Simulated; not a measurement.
Scan of H2Al, doublet: symmetric bend, bond length relaxed. Scanned: H-Al-H angle. Other coordinates (Al-H bond length) were minimised at B3LYP/def2-TZVP.

Levels: UKS-PBE/aug-cc-pVDZ = unrestricted PBE/aug-cc-pVDZ; UKS-CAM-B3LYP/aug-cc-pVDZ = unrestricted CAM-B3LYP/aug-cc-pVDZ; FCI/aug-cc-pVDZ = full CI/aug-cc-pVDZ, frozen core run with an electronic-structure code.

Energies relative to the lowest point of each profile, in kcal/mol; the last columns give the error against full CI:

| a / ° | UKS-PBE/aug-cc-pVDZ | UKS-CAM-B3LYP/aug-cc-pVDZ | FCI/aug-cc-pVDZ | UKS-PBE/aug-cc-pVDZ − FCI/aug-cc-pVDZ | UKS-CAM-B3LYP/aug-cc-pVDZ − FCI/aug-cc-pVDZ |
|---|---|---|---|---|---|
| 172.27 | 18.3 | 20.7 | 20.7 | -2.4 | 0.0 |
| 164.75 | 15.1 | 16.7 | 16.5 | -1.4 | 0.2 |
| 156.61 | 11.0 | 11.9 | 11.7 | -0.7 | 0.2 |
| 147.67 | 6.7 | 7.3 | 7.0 | -0.3 | 0.2 |
| 138.36 | 3.2 | 3.5 | 3.3 | -0.1 | 0.2 |
| 130.30 | 1.2 | 1.2 | 1.2 | 0.0 | 0.1 |
| 125.91 | 0.5 | 0.5 | 0.4 | 0.0 | 0.1 |
| 116.53 | 0.0 | 0.0 | 0.0 | 0.0 | 0.0 |
| 107.21 | 1.1 | 1.2 | 1.2 | -0.1 | 0.0 |
| 100.02 | 3.1 | 3.4 | 3.4 | -0.3 | 0.0 |
| 91.06 | 7.2 | 7.8 | 7.8 | -0.6 | 0.0 |
| 82.25 | 13.1 | 14.3 | 14.1 | -1.0 | 0.2 |
| 77.82 | 16.9 | 18.4 | 18.1 | -1.2 | 0.3 |
| 67.21 | 28.3 | 30.9 | 30.2 | -1.9 | 0.7 |
| 60 | 38.1 | 41.7 | 40.4 | -2.4 | 1.2 |

UKS-PBE/aug-cc-pVDZ is furthest from FCI/aug-cc-pVDZ at 172.27 (-2.4 kcal/mol, below); its mean absolute error over the points is 0.8 kcal/mol.

UKS-CAM-B3LYP/aug-cc-pVDZ is furthest from FCI/aug-cc-pVDZ at 60 (1.2 kcal/mol, above); its mean absolute error over the points is 0.2 kcal/mol.

The scan ran from 180.0 to 60.0; beyond the range shown the relaxed coordinates jump or full CI changes its symmetry label.
